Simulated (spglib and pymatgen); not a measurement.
```cif
data_Ce2O2S
_chemical_formula_sum 'Ce2 S1 O2'
_space_group_name_H-M_alt 'P-3m1'
_space_group_IT_number 164
_space_group_name_Hall '-P 3 2"'
_cell_length_a 3.97926
_cell_length_b 3.97926
_cell_length_c 6.87463
_cell_angle_alpha 90.000
_cell_angle_beta 90.000
_cell_angle_gamma 120.000
loop_
_atom_site_label
_atom_site_type_symbol
_atom_site_symmetry_multiplicity
_atom_site_Wyckoff_symbol
_atom_site_fract_x
_atom_site_fract_y
_atom_site_fract_z
_atom_site_occupancy
Ce1 Ce 2 d 0.33333 0.66667 0.27980 1
S1 S 1 a 0.00000 0.00000 0.00000 1
O1 O 2 d 0.66667 0.33333 0.37334 1
```

Q: What layers does a cut along (100) meet, and what is the surface unit cell?

A: Surface mesh 3.979 Å × 6.875 Å, angle 90.0°, area 27.36 Å². The stacking repeats (up to a lateral shift) every 3.446 Å. Layers (atoms within 0.1 Å grouped), per mesh:

| layer | height (Å) | atoms | gap to next (Å) |
|---|---|---|---|
| 1 | 0.00 | Ce O | 1.15 |
| 2 | 1.15 | S | 1.15 |
| 3 | 2.30 | O Ce | 1.15 |

Structure: Materials Project mp-3972, relaxed with DFT. Analysis: spglib and pymatgen, 0.01 Å.
